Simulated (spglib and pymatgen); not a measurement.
# Ho$_{5}$Ir$_{3}$ in P6₃/mcm

Space group P6₃/mcm (No. 193); a = 8.281 Å, b = 8.281 Å, c = 6.188 Å, α = 90.00°, β = 90.00°, γ = 120.00°

```tsv
atom	site	symmetry	x	y	z
Ho	4d	3.2	0.3333	0.6667	0.0000
Ho	6g	m2m	0.2593	0.2593	0.7500
Ir	6g	m2m	0.3904	0.3904	0.2500
```

All Ho atoms are moved by 0.15 Å along [010], the rest is kept.

Task: Which space group has the crystal after this change?

Result: Orthorhombic, point group mm2 (order 4, from 24), Pearson symbol oS32. Sites in one of the equivalent settings:

Space group Amm2 (No. 38); a = 6.1884 Å, b = 14.3424 Å, c = 8.2806 Å, α = β = γ = 90.00°

| atom | site | symmetry | x | y | z |
|---|---|---|---|---|---|
| Ho | 8f | 1 | 0.2500 | 0.3333 | 0.0181 |
| Ho | 4d | m.. | 0.0000 | 0.3704 | 0.3885 |
| Ho | 4e | m.. | 0.5000 | 0.1296 | 0.1477 |
| Ho | 2b | mm2 | 0.5000 | 0.5000 | 0.2588 |
| Ho | 2a | mm2 | 0.0000 | 0.0000 | 0.2774 |
| Ir | 4d | m.. | 0.0000 | 0.1952 | 0.1952 |
| Ir | 4e | m.. | 0.5000 | 0.3048 | 0.3048 |
| Ir | 2b | mm2 | 0.5000 | 0.5000 | 0.8904 |
| Ir | 2a | mm2 | 0.0000 | 0.0000 | 0.6096 |

Structure: Materials Project mp-1188086, relaxed with DFT. Analysis: spglib and pymatgen, 0.01 Å.
